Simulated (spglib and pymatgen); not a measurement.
```
CELL_PARAMETERS angstrom
     -2.11409     2.11409     7.68045
      2.11409    -2.11409     7.68045
      2.11409     2.11409    -7.68045
ATOMIC_POSITIONS crystal
  Ba 0.37176 0.37176 0.00000
  Ba 0.62824 0.62824 0.00000
  Hg 0.00000 0.00000 0.00000
```

Question: Give it as an XYZ file.

Answer: 
```xyz
3
Lattice="-2.1141 2.1141 7.6805 2.1141 -2.1141 7.6805 2.1141 2.1141 -7.6805" Properties=species:S:1:pos:R:3 pbc="T T T"
Ba     0.0000     0.0000     5.7106
Ba     0.0000     0.0000     9.6503
Hg     0.0000     0.0000     0.0000
```

Structure: Materials Project mp-8094, relaxed with DFT. (spglib and pymatgen; tolerance 0.01 Å.)
